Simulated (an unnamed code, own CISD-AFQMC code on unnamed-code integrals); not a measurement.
CH2S, SMILES `C=S` (excited triplet) (charge 0, multiplicity 3). This triplet is an excited state, 1.88 eV above the relaxed singlet at the level composite: frozen-core CCSD(T) with HF/cc-pVQZ and the correlation energy extrapolated as X^-3 from cc-pVTZ and cc-pVQZ, plus phaseless AFQMC minus CCSD(T) in cc-pVTZ // B3LYP-D3(BJ)/def2-TZVP (unnamed code).

Cartesian coordinates (Å):
```xyz
4

C     -0.1477     0.0113     0.1948
S      1.5129    -0.1334     0.4241
H     -0.5805     0.9808    -0.0156
H     -0.7616    -0.8772     0.1230
```
Charge 0, spin multiplicity 3.

Frozen-core correlation energies in cc-pVTZ at a geometry from B3LYP-D3(BJ)/def2-TZVP, on an HF energy of -436.52530 Ha (<S^2> = 2.03). Wave-function levels are from the unnamed code, the walk from an own CISD-AFQMC code on the unnamed code integrals (time step 0.005/Ha, trial state from CCSD amplitudes, largest double 0.04).

```csv
level,correlation energy (mHa)
MP2,-293.6
CCSD,-328.1
CCSD(T),-341.8
```

What correlation energy does phaseless AFQMC give, and where does it lie among these levels?

-343.2 ± 0.3 mHa (one standard error). AFQMC minus each level: MP2 -49.6 mHa, CCSD -15.1 mHa, CCSD(T) -1.4 mHa.
